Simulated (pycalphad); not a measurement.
Effect of Sn content in Al-Sn-Zn

CALPHAD calculation (pycalphad, COST 507 light-alloy database (1999)), 1 atm. The data set is of 1999 and partly superseded. Phase fractions are per mole of atoms.

### Question
One of these alloys has its liquidus at 925 K, its solidus at 501 K, and holds fcc 0.99, liquid 0.01 at 560 K. Which?
A. Al-5.016Sn-0.5571Zn (wt.%)
B. Al-9.694Sn-0.5362Zn (wt.%)
C. Al-18.01Sn-0.4989Zn (wt.%)
D. Al-1.73Sn-0.5718Zn (wt.%)

### Answer
A, Al-5.016Sn-0.5571Zn (wt.%). The others: Al-1.73Sn-0.5718Zn (wt.%), liquidus 930, solidus 501; Al-9.694Sn-0.5362Zn (wt.%), liquidus 918, solidus 501; Al-18.01Sn-0.4989Zn (wt.%), liquidus 907, solidus 501
